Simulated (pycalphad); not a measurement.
Mg-Al-Li at 675 K

CALPHAD calculation (pycalphad, COST 507 light-alloy database (1999)), 1 atm. These are 1990s assessments: newer ones move some temperatures and phases. Amounts are mole fractions of atoms.

**Question.** What is the equilibrium state of Mg-11.38Al-5.168Li (at.%)?

**Answer.** hcp 1.000 (11.4 Al, 5.2 Li at.%).

**Question.** What is the equilibrium state of Mg-1.442Al-3.926Li (at.%)?

**Answer.** hcp 1.000 (1.4 Al, 3.9 Li at.%).

**Question.** What is the equilibrium state of Mg-3.926Al-2.063Li (at.%)?

**Answer.** hcp 1.000 (3.9 Al, 2.1 Li at.%).

**Question.** What is the equilibrium state of Mg-6.411Al-8.895Li (at.%)?

**Answer.** hcp 1.000 (6.4 Al, 8.9 Li at.%).
